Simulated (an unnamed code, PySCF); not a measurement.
This PySCF input computes a r2SCAN/def2-TZVPD energy:

```python
from pyscf import gto, scf, dft

mol = gto.M(
    atom='''
    Al   -0.00000000   -0.00000000   -0.68384703
    F     0.00000000    0.00000000    0.98777904
    ''',
    basis='def2-tzvpd',
    charge=0,
    spin=0,
    verbose=4,
)

mf = dft.RKS(mol, xc='r2scan').density_fit(auxbasis='def2-universal-jkfit')
mf.grids.level = 4
mf.conv_tol = 1e-9
mf.max_cycle = 100
mf.max_memory = 1500
mf.kernel()
if not mf.converged:
    mf = mf.newton()
    mf.kernel(mf.make_rdm1())
mf.analyze()
```

Q: Write an input for the same energy in the unnamed code and say what it gives.

A: 
Input for the unnamed code:
```yaml
crystal:
  periodic: [false, false, false]
  atoms:
    - {symbol: Al, position_ang: [-0.00000000, -0.00000000, -0.68384703]}
    - {symbol: F, position_ang: [0.00000000, 0.00000000, 0.98777904]}
basis:
  gaussian:
    orbitals: def2-TZVPD
hamiltonian:
  xc: {name: r2SCAN}
output: {forces: true}
```
It gives -342.31226 Eh, and PySCF -342.31229 Eh, a difference of 0.03 mEh, from the treatment of integrals and grids.
